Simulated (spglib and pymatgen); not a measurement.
Space group I4/mmm (No. 139); a = b = 4.1561 Å, c = 9.4294 Å, α = β = γ = 90.00°

```tsv
atom	site	symmetry	x	y	z
Lu	2a	4/mmm	0.0000	0.0000	0.0000
Si	4e	4mm	0.0000	0.0000	0.3719
Os	4d	-4m2	0.0000	0.5000	0.2500
```

Problem. How many optical modes are there at Γ, of which symmetry, and which show in IR and Raman spectra?

Solution. Point group 4/mmm, 5 atoms in the primitive cell, 15 modes. Γ = A1g + B1g + 2Eg + 3A2u + 3Eu. Acoustic: A2u + Eu. IR active: 2A2u + 2Eu. Raman active: A1g + B1g + 2Eg. Silent: none. (Labels as in phonopy's character tables, standard setting.)

Structure: Materials Project mp-12101, relaxed with DFT. Worked out with spglib and pymatgen to 0.01 Å.
